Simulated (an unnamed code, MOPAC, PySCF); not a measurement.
Species: BNH, charge 0, multiplicity 2. SMILES: [B]=N
Coordinates optimised at B3LYP-D3(BJ)/def2-TZVP (unnamed code):
```
N
B 1 1.2337
H 1 0.9930 2 180.00
```
Charge 0, spin multiplicity 2.

PM7 beside other levels, property by property. Conventions: six Cartesian d functions in 6-31G* and its kin unless marked 5d; UHF or UKS for open shells; dispersion terms only where a functional's name holds one; valence correlation only; each state is the SCF solution reached for its charge and spin; non-relativistic; PM7 with its own dispersion and hydrogen-bond terms; spin-orbit terms left out. CBS marks a two-point X^-3 extrapolation of the correlation energy; Hartree-Fock from the larger set. First-principles rows: single points at B3LYP-D3(BJ) geometries (unnamed code), with unscaled harmonic terms from B3LYP/6-31G* at its own minima, enthalpies of formation by atomisation with measured atoms. Semi-empirical rows: MOPAC heats of formation at their own minima for 298 K; differences of heats of formation at the shared geometry for vertical values. Sets without +, aug- or the D of def2-TZVPD hold no diffuse functions, which anions need.

Coupled cluster (unnamed code) is a level with limits of its own, used here on species with T1 under 0.025 (0.045 for open shells) and stable references: CCSD(T)/CBS(aug-cc-pVTZ,aug-cc-pVQZ).

```csv
property,PM7 (MOPAC),B3LYP/STO-3G (unnamed code),M06-2X/6-31G* (5d) (PySCF),B3LYP/def2-TZVPD (unnamed code),to compare with
vertical electron affinity to the singlet (eV),0.24,-3.86,0.45,1.74,1.68 coupled cluster
enthalpy of formation at 298 K (kcal/mol),37.3,49.9,74.4,69.5,74.5 coupled cluster
vertical ionisation energy to the triplet (eV),10.93,10.05,11.42,11.60,11.73 coupled cluster
```

As the rows show:
- vertical electron affinity to the singlet: PM7 lies 1.44 eV below coupled cluster.
- enthalpy of formation at 298 K: PM7 lies 37.2 kcal/mol below coupled cluster.
- vertical ionisation energy to the triplet: PM7 lies 0.80 eV below coupled cluster.

The properties are those with a value to compare with, at most eight drawn at random. No case is left out for the size of its miss. Left out are saddle points of the reference geometry, anions that the best level run finds unbound, excited spin states, species near biochemistry, cases with under five habitual levels, runs that failed or whose electronic state is in doubt, and table entries that another table contradicts.
